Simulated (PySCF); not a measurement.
C4H2O4, SMILES c1(O)c(c(=O)c1O)=O.

Geometry: B3LYP-D3(BJ)/def2-SVP. The values are those of a single conformer.

Two levels are set side by side: PBE/def2-TZVP (PySCF) and PBE0/def2-TZVP (PySCF). Same geometry, gas phase. Differences are taken from unrounded values.

| quantity | PBE0 | PBE | PBE minus PBE0 |
|---|---|---|---|
| orbital gap (eV) | 5.63 | 3.13 | -2.51 |
| highest occupied level (eV) | -7.12 | -5.53 | 1.59 |
| lowest empty level (eV) | -1.49 | -2.41 | -0.92 |
| dipole moment (D) | 5.97 | 5.96 | -0.01 |
| mean polarisability (bohr³) | 59.4 | 61.5 | 2.1 |

PBE's occupied levels lie high since its potential decays too fast outside the molecule; exact exchange lowers them and widens the gap. Loosely held outer electrons make PBE densities more polarisable. Differences between two approximate levels are no errors against the true value.

Rough cost on one machine, each run with all the roots and properties that it gave: PBE0 against PBE within a factor of 2.
